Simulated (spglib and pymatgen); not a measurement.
La3(ZnPd)4 in Immm

Space group Immm (No. 71); a = 4.2036 Å, b = 7.4389 Å, c = 14.4192 Å, α = 90.00°, β = 90.00°, γ = 90.00°

```csv
atom,site,symmetry,x,y,z
La,2d,mmm,0.0000,0.5000,0.0000
La,4i,mm2,0.0000,0.0000,0.1297
Zn,8l,m..,0.0000,0.1901,0.3266
Pd,4j,mm2,0.0000,0.5000,0.2160
Pd,4h,m2m,0.5000,0.1976,0.0000
```

Problem. How many optical modes are there at Γ, of which symmetry, and which show in IR and Raman spectra?

Solution. Point group mmm, 11 atoms in the primitive cell, 33 modes. Γ = 5Ag + 2B1g + 3B2g + 5B3g + Au + 6B1u + 6B2u + 5B3u. Acoustic: B1u + B2u + B3u. IR active: 5B1u + 5B2u + 4B3u. Raman active: 5Ag + 2B1g + 3B2g + 5B3g. Silent: Au. (Labels as in phonopy's character tables, standard setting.)

Coordinates from mp-1101768 of the Materials Project (computed, not measured). Analysis: spglib and pymatgen, 0.01 Å.
